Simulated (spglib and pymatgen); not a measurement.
Simulated powder pattern, Cu Kα, λ = 1.54184 Å (kinematic, ideal powder, no thermal factors, no anomalous dispersion; the 14 strongest lines at most, above 1 %, up to 2θ = 90°):

| 2θ (°) | I/Imax (%) |
|---|---|
| 25.89 | 9.1 |
| 26.47 | 16 |
| 31.60 | 19 |
| 32.84 | 8.8 |
| 33.04 | 100 |
| 35.44 | 47 |
| 36.57 | 29 |
| 43.63 | 13 |
| 47.37 | 10 |
| 51.98 | 23 |
| 57.07 | 10 |
| 57.42 | 11 |
| 66.71 | 8.9 |
| 73.38 | 8.8 |

Task: Which structure gives this pattern?
A. CaGaGe, P6₃/mmc (No. 194), a = b = 4.1926 Å, c = 17.4895 Å, α = β = 90.00°, γ = 120.00°
B. CeGe3Ir, I4mm (No. 107), a = b = 4.4182 Å, c = 10.0682 Å, α = β = γ = 90.00°
C. Ce5Ga2Ge, I4/mcm (No. 140), a = b = 8.0086 Å, c = 12.4482 Å, α = β = γ = 90.00°
D. CeGe3Rh, I4mm (No. 107), a = b = 4.4036 Å, c = 10.0527 Å, α = β = γ = 90.00°

Result: C, Ce5Ga2Ge, I4/mcm (No. 140), a = b = 8.0086 Å, c = 12.4482 Å, α = β = γ = 90.00°

Other candidates: CaGaGe, DFT-relaxed, Materials Project mp-541310; CeGe3Rh, DFT-relaxed, Materials Project mp-13121; CeGe3Ir, DFT-relaxed, Materials Project mp-13122.

Structure: Materials Project mp-1189602, relaxed with DFT. By spglib and pymatgen, symprec 0.01 Å.
